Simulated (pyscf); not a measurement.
Thermochemistry of product channels of 1,3-butadiene (H₂C=CH–CH=CH₂) + O atom (O) [triplet] on the triplet surface, in kJ/mol, from ωB97M-D3(BJ)/def2-TZVP energies (ideal gas, 1 atm, RRHO with modes under 100 cm⁻¹ raised to 100, one conformer, R ln 2 for rigid chiral ones). PySCF, gas phase, ωB97X-D3(BJ)/def2-SVP geometries.

| products | ΔE | ΔH(298 K) | ΔG(600 K) | ΔG(1200 K) |
|---|---|---|---|---|
| :HC–CH₂–CH₂–CH=O [triplet] | (withheld) | -131.9 | -72.8 | -14.3 |
| methylene (CH₂) [triplet] + H₂C=CH–CH=O | -20.6 | -34.6 | -61.5 | -86.9 |

**Question.** What belongs in the gaps?

**Answer.** 
- :HC–CH₂–CH₂–CH=O [triplet], ΔE: -132.5

These are energies of the channels, which say nothing of barriers. :HC–CH₂–CH₂–CH=O [triplet] lies 342.2 kJ/mol over its isomer H₃C–CH=CH–CH=O, and others may lie lower still (electronic energy, ωB97M-D3(BJ)). Left out: orbital degeneracy and the spin-orbit lowering of O.
